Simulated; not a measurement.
We look at the energy of configuration A over configuration B. The value is E(A) − E(B).

Cell A: a sheet of composition Ta2N built on TaN (rock salt, Fm-3m) (111), with 2 atoms on that crystal's sites, 3 atoms, hexagonal cell of 3.12 Å (8.4 Å²), symmetry P-6m2, 2.8 Å thick under 16 Å of vacuum, in-plane vectors held at the crystal's; planes from bottom to top: Ta | N | Ta; partly filled levels (a metallic host or states in the gap) with PBE; spin state with PBE: net moment 0.4 μB a cell, k-point mesh 11×11×1.
```yaml
crystal:
  lattice:
    - [3.12278, 0.00000, 0.00000]
    - [-1.56139, 2.70441, 0.00000]
    - [0.00000, 0.00000, 18.54974]
  atoms:
    - { symbol: Ta, position: [0.33333, 0.66667, 0.57552] }
    - { symbol: N, position: [0.00000, 0.00000, 0.50000] }
    - { symbol: Ta, position: [0.33333, 0.66667, 0.42448] }
```

Cell B: a sheet of composition Ta2N laid out as a (111) plane of TaN (rock salt, Fm-3m), 3 atoms, hexagonal cell of 3.12 Å (8.4 Å²), symmetry P-3m1, 2.3 Å thick under 16 Å of vacuum, in-plane vectors held at the crystal's; planes from bottom to top: Ta | N | Ta; all atoms within 0.5 Å of the crystal's sites, so no reconstruction; a model cell; partly filled levels (a metallic host or states in the gap) with PBE; spin state with PBE: no moments, k-point mesh 11×11×1.
```yaml
crystal:
  lattice:
    - [3.12278, 0.00000, 0.00000]
    - [-1.56139, 2.70441, 0.00000]
    - [0.00000, 0.00000, 18.54974]
  atoms:
    - { symbol: Ta, position: [0.33333, 0.66667, 0.56229] }
    - { symbol: N, position: [0.00000, 0.00000, 0.50000] }
    - { symbol: Ta, position: [0.66667, 0.33333, 0.43771] }
```

Computed with an electronic-structure code (plane waves, PAW), its PAW set soft_1, cutoff 420 eV. The structures are at rest with PBE, within the held lattices. Neutral cells; Fermi-Dirac smearing of at most 0.05 eV in the solids, energies taken to zero width. A dispersion term (D3(BJ), or D4 for r2SCAN) was computed beside these levels and is taken off wherever the name lacks it. Nuclei at rest; no vibrational terms. Spin-orbit coupling is left out. No search over spin orders was made beyond those shown. Cell A has symmetry P-6m2 and got no random move, so less symmetric positions, which may lie lower, weren't tried. Cell B has symmetry P-3m1 and got no random move, so less symmetric positions, which may lie lower, weren't tried.

Problem. What value does PBE give?

Solution. 0.77 eV for A less B, so B lies lower.

The program is an electronic-structure code.
